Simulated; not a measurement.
An input for the program (SiO2 (Stishovite)):

```yaml
crystal:
  lattice:
    - [4.1773, 0.0, 0.0]
    - [0.0, 4.1773, 0.0]
    - [0.0, 0.0, 2.6652]
  atoms:
    - { symbol: Si, position: [0.0, 0.0, 0.0] }
    - { symbol: Si, position: [0.5, 0.5, 0.5] }
    - { symbol: O, position: [0.3059, 0.3059, 0.0] }
    - { symbol: O, position: [0.1941, 0.8059, 0.5] }
    - { symbol: O, position: [0.6941, 0.6941, 0.0] }
    - { symbol: O, position: [0.8059, 0.1941, 0.5] }
kpoints:
  mp_grid: { grid: [4, 4, 6] }
hamiltonian:
  xc: pbe
  pseudopotentials: { kind: paw, paw: { folder: soft_1 } }
scf:
  occupations: { method: fixed }
gw:
  n_empty_bands: 75
  ecut_chi: 150
  qp_bands: [v1, c1]
  qp_kpoints: []
  bse:
    transition_bands: [v10, c5]
    qp_source: scissors
    spin: singlet
    broadening: 0.05
    e_max: 15
    de: 0.1
    n_excitons: 12
    scissors: 2.863
```

```sh
dft run input.yaml --threads 4 --pin off --max-ram 138240MiB --backend cuda --events-out ev --progress --plain --runs-dir out --devices 1 --max-vram 26GiB
```

Q: Estimate wall time and host memory on 1 × NVIDIA H100 80GB HBM3 (shared by 3 runs) with 4 threads of AMD EPYC 7R13 (Zen 3), shared host.

It took 20 s; on shared hardware allow 9.8 s to 39 s. Peak host memory was 1.2 GiB. The sizes that set the cost: 913 plane waves a state, 24 irreducible k points, 91 bands summed, 189 plane waves in the screening, 5275 rows in the electron-hole matrix and 7 SCF cycles.

The kernel grows as the square of the matrix size, and full diagonalisation as its cube.

[Paths, hosts, dates, memory and timing lines, banners, echoed tables and standing remarks are left out of the program output.]

[Logs are printed without paths, hosts, clocks, repeated set-up lines and the standing remarks that a program may print on its own settings, such as how far it seeks lower states.]

[Runs of the session that timed out or met a known fault of the program may be left out.]

[Cells called generated may have been cut or substituted from an entry of the Crystallography Open Database or the Materials Project.]

[Hosts, paths, dates, database ids (printed as entryN), source tags and the programs' standing remarks are cut or masked in the printed files.]
